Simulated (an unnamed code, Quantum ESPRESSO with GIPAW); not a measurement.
# 1H and 77Se NMR of YHSe, calculated, part 2 of 2

Aim: the magnetic shielding tensor of every site in YHSe and the field gradients at its nuclei.

Quantum ESPRESSO with GIPAW; PBEsol.

So far. Step 3 (Magnetic response): An axis of order three or more runs through Y, Se and H, so two principal values coincide and the skew is ±1. In this run the largest span among the lighter atoms is that of H (site symmetry -6m2), with principal values 15.59, 15.59 and 23.17 ppm.

## (5) From shieldings to shifts (continued)

Simulated spectrum: 77Se static powder, 14.1 T (115.0 MHz), lines broadened by 3 ppm; the axis counts ppm from the isotropic position of Se, as −Δσ; rigid lattice, with dipolar and J couplings left out.

offset (ppm), intensity and a bar:
```
     14.8       0.00 
     13.8       0.00 
     12.8       0.01 
     11.8       0.01 
     10.9       0.01 
      9.9       0.01 
      8.9       0.01 
      8.0       0.02 
      7.0       0.02 #
      6.0       0.04 #
      5.1       0.09 ###
      4.1       0.27 ########
      3.1       0.62 ###################
      2.1       0.95 ############################
      1.5       1.00 ##############################
      1.2       0.99 ##############################
      0.2       0.84 #########################
     -0.8       0.69 #####################
     -1.7       0.59 ##################
     -2.7       0.51 ###############
     -3.7       0.41 ############
     -4.6       0.29 #########
     -5.6       0.15 ####
     -6.6       0.06 ##
     -7.6       0.03 #
     -8.5       0.02 
     -9.5       0.01 
    -10.5       0.01 
    -11.4       0.01 
    -12.4       0.01 
    -13.4       0.00 
    -14.3       0.00 
    -15.3       0.00 
    -16.3       0.00 
    -17.2       0.00
```

Most prominent maxima (ppm: height): 1.5: 1.00.

## (6) What the settings change

Each row names what was changed: another mesh tests the sampling of the zone; another functional shows how far the paramagnetic term hangs on the exchange-correlation form.

Changes of σ_iso (ppm) against the run above (PBEsol, cutoffs 65 and 390 Ry, mesh 8×8×7). A run is marked as doubtful where the f-sum miss passes 0.015 electrons, or that much for each three atoms in larger cells (with Tl, Pb, Hg, Bi or Sn a third of that, or a mesh spacing over 0.26 Å⁻¹), or where the susceptibility is unphysically large.

| run | f-sum miss | Y | Se | H |
| --- | --- | --- | --- | --- |
| mesh 11×11×9 | 0.0019 | -1.1 | -16.1 | -0.05 |
| BLYP | 0.0065 | -8.2 | -72.4 | +1.51 |
| mesh 4×4×4 (marked) | 0.33 | -86.9 | +122.5 | +0.36 |
| LDA | 0.012 | -40.1 | -48.8 | -0.07 |

The largest move is +122.5 ppm, on Se, from mesh 4×4×4.

## (7) A run with a fault

One more run, with a slip of the kind that is easily made.

The input, scf.in:

```
&control
  calculation = 'scf'
  prefix = 'x'
  outdir = './tmp/'
  pseudo_dir = './'
/
&system
  ibrav = 0
  nat = 3
  ntyp = 3
  ecutwfc = 65
  ecutrho = 390
  nbnd = 14
/
&electrons
  conv_thr = 1.0d-04
  mixing_beta = 0.7
  electron_maxstep = 100
/
ATOMIC_SPECIES
  Y 88.906 Y.pbesol-spn-kjpaw_psl.1.0.0-gipaw.UPF
  Se 78.971 Se.pbesol-dn-kjpaw_psl.1.0.0-gipaw.UPF
  H 1.008 H.pbesol-kjpaw_psl.1.0.0-gipaw.UPF
CELL_PARAMETERS angstrom
  3.84093134 0.00000000 0.00000000
  -1.92046567 3.32634411 0.00000000
  0.00000000 0.00000000 3.91554956
ATOMIC_POSITIONS crystal
  Y 0.00000000 0.00000000 0.00000000
  Se 0.66666667 0.33333333 0.50000000
  H 0.33333333 0.66666667 0.00000000
K_POINTS automatic
  8 8 7 0 0 0
```

The run is started by

```bash
mpirun -np 4 pw.x -nk 4 -in scf.in > scf.out
```

This SCF reached its threshold; then the response:

The input, nmr.in:

```
&inputgipaw
  job = 'nmr'
  prefix = 'x'
  tmp_dir = './tmp/'
  restart_mode = 'from_scratch'
  verbosity = 'low'
  q_gipaw = 0.01
  spline_ps = .true.
  conv_threshold = 1.0d-11
  use_nmr_macroscopic_shape = .false.
  pawproj(1) = .true.
  pawproj(2) = .true.
  pawproj(3) = .true.
/
```

The run is started by

```bash
mpirun -np 4 gipaw.x -in nmr.in > nmr.out
```

What it wrote:

```text
[banner, memory and clock lines left out]
[a note of our patched build left out]

     Parallelizing q-star over 1 images

     IMPORTANT: XC functional enforced from input :
     Exchange-correlation= PBESOL
                           (   1   4  10   8   0   0   0)
     Any further DFT definition will be discarded
     Please, verify this is what you really want

[...]
projs nearly linearly dependent: l=0  n1,n2= 1, 2  s=  0.99281050
[...]
projs nearly linearly dependent: l=0  n1,n2= 1, 2  s=  0.99970544
[...]
WARNING: some symmetry operations do not permute x, y and z, so the susceptibility and the shape term are
     wrong: all shieldings move alike (in wurtzite BN nosym gave 13 and 6 ppm more at 3 and 6 points an axis).
     Run pw.x with nosym, and raise the mesh until the susceptibility stays

     alpha_pv=     93.9072 eV

     spline_ps is .false., expect some extrapolation errors

     q-space interpolation up to    78.00 Rydberg

     GIPAW job: nmr
     NMR macroscopic correction: no
[...]
Atom  2  Se  pos: (  0.500000  0.288675  0.509714)  para_oo sigma:           1.07
[...]
Atom  3  H   pos: ( -0.000000  0.577350  0.000000)  para_oo sigma:           0.00
[...]
Paramagnetic US L_R Q_R contribution in ppm:

     Atom  1  Y   pos: (  0.000000  0.000000  0.000000)  para_lq sigma:         985.44
[...]
Atom  2  Se  pos: (  0.500000  0.288675  0.509714)  para_lq sigma:        -885.51
[...]
Atom  3  H   pos: ( -0.000000  0.577350  0.000000)  para_lq sigma:           0.00
[...]
Total NMR chemical shifts in ppm: ---------------------------------------
     (adopting the Simpson convention for anisotropy and asymmetry)-----------

     Atom  1  Y   pos: (  0.000000  0.000000  0.000000)  Total sigma:        2298.93
[...]
Y       1    anisotropy:    -30.27    eta:    0.0000
[...]
Atom  2  Se  pos: (  0.500000  0.288675  0.509714)  Total sigma:        1932.93
[...]
Se      2    anisotropy:      7.26    eta:    0.0000
[...]
Atom  3  H   pos: ( -0.000000  0.577350  0.000000)  Total sigma:          18.10
[...]
H       3    anisotropy:      7.59    eta:    0.0000
[...]
```

The run ends without an error, but the fault (a loose SCF threshold) moves σ_iso of Se by +3.7 ppm (both without the shape term); the f-sum rule is missed by 0.0046 electrons. Its numbers are not to be used. Errors of the ground-state wavefunctions pass into the induced current.

## (8) What came out

```yaml
1h_shielding_without_shape_term: 18.12 ppm
2h_size_of_c_q: 0.033 MHz
77se_shielding_without_shape_term: 1929.3 ppm
89y_shielding_without_shape_term: 2299.1 ppm
```

1H has one site (bound to Y3), with isotropic shielding 18.12 ppm (shape term left out). A shift needs a reference, δ = σ_ref − σ, fixed on measured compounds; for 1H of this kind at this level too few were at hand, or they scattered too widely about a line, so none is given. Spans are less settled than isotropic values: that of Y goes from 32.0 to 26.9 ppm with mesh 11×11×9 and that of Se goes from 7.4 to 41.1 ppm with mesh 11×11×9, so spans, skews and static patterns above are not converged. Going to mesh 11×11×9 changes no isotropic shielding by more than 16.1 ppm, a first measure of the error left in that respect. A higher cutoff was not carried through on these files. The largest change with the functional is 72.4 ppm in absolute shielding; part of that drops out once each functional has its own reference line. The scalar-relativistic files are used with non-relativistic response operators, which weighs most on the heavy atoms' own shieldings. Hydrogen's values are less sure: spans of ¹H carry errors of some ppm on PAW files, the bulk susceptibility matters on its narrow scale, and it is treated as a fixed classical nucleus at 0 K. This build of gipaw.x prints that it is not audited and that its numbers are no references by themselves. It also reports spline_ps as false although the input sets it; why was not traced. The field gradients use PAW files made for PBE. Without spin-orbit coupling, gradients at and beside the heavy atoms are unsure.

[Banner, clock, file and message-heading lines were taken out of the pw.x and gipaw.x logs.]

[Logs are printed without paths, hosts, clocks, repeated set-up lines and the standing remarks that a program may print on its own settings, such as how far it seeks lower states.]

[Hosts, paths, dates, database ids (printed as entryN), source tags and the programs' standing remarks are cut or masked in the printed files.]

[Where no reference line passes its bar on scatter, no shift is given, so a measured shift of this compound may stand uncompared.]

[This study's Quantum ESPRESSO runs used a patched development version (8.0dev).]
